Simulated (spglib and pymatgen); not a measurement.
Space group P4/nmm, origin choice 1 (No. 129); a = b = 8.0960 Å, c = 4.6340 Å, α = β = γ = 90.00°

| atom | site | symmetry | x | y | z |
|---|---|---|---|---|---|
| Tb | 2c | 4mm | 0.0000 | 0.5000 | 0.2200 |
| Si | 4e | ..2/m | 0.2500 | 0.2500 | 0.5000 |
| Ni | 4d | ..2/m | 0.2500 | 0.2500 | 0.0000 |
| Ni | 8i | .m. | 0.2745 | 0.0000 | 0.2712 |
| Ni | 8i | .m. | 0.0000 | 0.1466 | 0.2381 |

In the conventional cell, repeated periodically, the Ni atom at (0.2500, 0.2500, 0.0000) of the first cell is replaced by Sc; no atom relaxes.

Question: What space group results, and how do the sites split?

Answer: Monoclinic, point group 2/m (order 4, from 16), Pearson symbol mS52. Geometry alone; nothing is said of energy. Sites in one of the equivalent settings:

Space group C2/m (No. 12); a = b = 11.450 Å, c = 4.634 Å, α = β = γ = 90.00°

```json
[
 {"atom": "Tb", "site": "4i", "symmetry": "m", "x": "0.2500", "y": "0.0000", "z": "0.2200"},
 {"atom": "Si", "site": "2c", "symmetry": "2/m", "x": "0.5000", "y": "0.5000", "z": "0.5000"},
 {"atom": "Si", "site": "4f", "symmetry": "-1", "x": "0.2500", "y": "0.2500", "z": "0.5000"},
 {"atom": "Si", "site": "2d", "symmetry": "2/m", "x": "0.0000", "y": "0.5000", "z": "0.5000"},
 {"atom": "Sc", "site": "2b", "symmetry": "2/m", "x": "0.0000", "y": "0.5000", "z": "0.0000"},
 {"atom": "Ni", "site": "4e", "symmetry": "-1", "x": "0.2500", "y": "0.2500", "z": "0.0000"},
 {"atom": "Ni", "site": "2a", "symmetry": "2/m", "x": "0.0000", "y": "0.0000", "z": "0.0000"},
 {"atom": "Ni", "site": "8j", "symmetry": "1", "x": "0.1372", "y": "0.3872", "z": "0.2712"},
 {"atom": "Ni", "site": "8j", "symmetry": "1", "x": "0.1372", "y": "0.1128", "z": "0.7288"},
 {"atom": "Ni", "site": "8j", "symmetry": "1", "x": "0.4267", "y": "0.1767", "z": "0.2381"},
 {"atom": "Ni", "site": "8j", "symmetry": "1", "x": "0.0733", "y": "0.1767", "z": "0.2381"}
]
```

The structure is the DFT-relaxed one (GGA, GGA+U or r2SCAN) of Materials Project entry mp-21601. Worked out with spglib and pymatgen to 0.01 Å.
